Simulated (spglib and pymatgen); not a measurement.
**CeSi2Rh3 in Imma**

```cif
data_Ce4Rh12Si8
_chemical_formula_sum 'Ce4 Si8 Rh12'
_space_group_name_H-M_alt 'Imma'
_space_group_IT_number 74
_space_group_name_Hall '-I 2b 2'
_cell_length_a 7.12465
_cell_length_b 9.73398
_cell_length_c 5.60300
_cell_angle_alpha 90.000
_cell_angle_beta 90.000
_cell_angle_gamma 90.000
loop_
_atom_site_label
_atom_site_type_symbol
_atom_site_symmetry_multiplicity
_atom_site_Wyckoff_symbol
_atom_site_fract_x
_atom_site_fract_y
_atom_site_fract_z
_atom_site_occupancy
Ce1 Ce 4 e 0.00000 0.25000 0.70953 1
Si1 Si 8 h 0.00000 0.07786 0.19579 1
Rh1 Rh 4 c 0.25000 0.25000 0.25000 1
Rh2 Rh 8 f 0.28477 0.00000 0.00000 1
```

Task: Do the factor-group analysis of the Γ-point phonons.

Result: Point group mmm, 12 atoms in the primitive cell, 36 modes. Γ = 4Ag + 3B1g + 4B2g + 4B3g + 3Au + 7B1u + 6B2u + 5B3u. Acoustic: B1u + B2u + B3u. IR active: 6B1u + 5B2u + 4B3u. Raman active: 4Ag + 3B1g + 4B2g + 4B3g. Silent: 3Au. (Labels as in phonopy's character tables, standard setting.)

The structure is the DFT-relaxed one (GGA, GGA+U or r2SCAN) of Materials Project entry mp-1213768. By spglib and pymatgen, symprec 0.01 Å.
